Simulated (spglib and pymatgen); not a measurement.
## Ho(SiOs)₂: a form to analyse

```
CELL_PARAMETERS angstrom
     -2.08338     2.08338     4.77546
      2.08338    -2.08338     4.77546
      2.08338     2.08338    -4.77546
ATOMIC_POSITIONS crystal
  Ho 0.00000 0.00000 0.00000
  Si 0.62927 0.62927 0.00000
  Si 0.37073 0.37073 0.00000
  Os 0.75000 0.25000 0.50000
  Os 0.25000 0.75000 0.50000
```

Q: Compute the reciprocal basis b1, b2, b3 (a_i·b_j = 2π δ_ij).

A: rows in 1/Å:
```
0.0000  1.5079  0.6579
1.5079  0.0000  0.6579
1.5079  1.5079  0.0000
```

Zone volume 2.992 Å⁻³.

Q: How many irreducible k-points remain of a Γ-centred 8×8×8 mesh, with time reversal?

A: 59 of 512.

Coordinates from mp-5219 of the Materials Project (computed, not measured). By spglib and pymatgen, symprec 0.01 Å.
